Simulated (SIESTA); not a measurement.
**Converging the k-point mesh: CuI (R3m, 2 atoms in the cell)**

```
CuI
1.0
    0.00000     3.04013     3.04013
    3.04013     0.00000     3.04013
    3.04013     3.04013     0.00000
Cu I
1 1
Direct
  0.00475   0.00475   0.00475
  0.25000   0.25000   0.25000
```

Method of the run: GGA PBEsol, numerical atomic orbitals DZP, PseudoDojo PBEsol standard norm-conserving potentials (rewritten from UPF to PSML) (SIESTA).

Base settings: XC.functional = GGA; XC.authors = PBEsol; potentials = PseudoDojo PBEsol standard; PAO.BasisSize = DZP; PAO.EnergyShift = 0.005 Ry; MeshCutoff = 300 Ry; kgrid.MonkhorstPack = 7 7 7; OccupationFunction = FD; ElectronicTemperature = 0.05 eV; MaxSCFIterations = 150.

The second cell is the first with its lattice scaled by 0.98.

Only quantities that move along the ladder and can be compared are tabulated.

Core times come from one kind of shared machine, to one figure; runs under 30 s give none.

The starting cell has typed, rounded lattice constants, without a prior relaxation at this level. Its lattice was rescaled by up to half a per cent. One atom was moved a little off its site on purpose. Spin-orbit coupling is off. Values carry the incompleteness of an atom-centred basis.

| kgrid.MonkhorstPack | free energy less the last step's (meV/atom) | energy of the compressed cell less the first (meV/atom) | pressure (GPa) | gap on the mesh (eV) | core time / last (rough) |
|---|---|---|---|---|---|
| 2 2 2 | 431.80 | 37.12 | 2.35 | 1.740 | – |
| 3 3 3 | 70.83 | -3.56 | -1.34 | 1.686 | – |
| 4 4 4 | 14.61 | -11.07 | -2.02 | 1.688 | – |
| 5 5 5 | 3.39 | -13.07 | -2.20 | 1.689 | – |
| 6 6 6 | 0.89 | -13.55 | -2.24 | 1.690 | – |
| 7 7 7 | 0.25 | -13.68 | -2.25 | 1.690 | – |
| 8 8 8 | 0.08 | -13.71 | -2.25 | 1.691 | – |
| 9 9 9 | 0.03 | -13.72 | -2.26 | 1.691 | 0.2 |
| 10 10 10 | 0.01 | -13.73 | -2.26 | 1.691 | – |
| 11 11 11 | 0.00 | -13.73 | -2.26 | 1.691 | 0.3 |
| 12 12 12 | 0.00 | -13.73 | -2.26 | 1.691 | 0.2 |
| 13 13 13 | 0.00 | -13.73 | -2.26 | 1.691 | 0.2 |
| 15 15 15 | 0.00 | -13.73 | -2.26 | 1.691 | 0.4 |
| 17 17 17 | 0.00 | -13.73 | -2.26 | 1.691 | 0.6 |
| 18 18 18 | 0.00 | -13.73 | -2.26 | 1.691 | 0.5 |
| 20 20 20 | 0.00 | -13.73 | -2.26 | 1.691 | 1 |

Coarsest kgrid.MonkhorstPack that holds the pressure within 0.05 GPa of the last step, with all finer ones: 6 6 6; the step before is off by 0.06 GPa.

Coarsest kgrid.MonkhorstPack that holds the energy of the compressed cell less the first within 2 meV/atom of the last step, with all finer ones: 5 5 5; the step before is off by 2.7 meV/atom.

The energy difference between the two cells stays within 1 meV/atom of the last step's from 5 5 5 on, the total only from 6 6 6 on: much of the error is common to both cells and cancels.
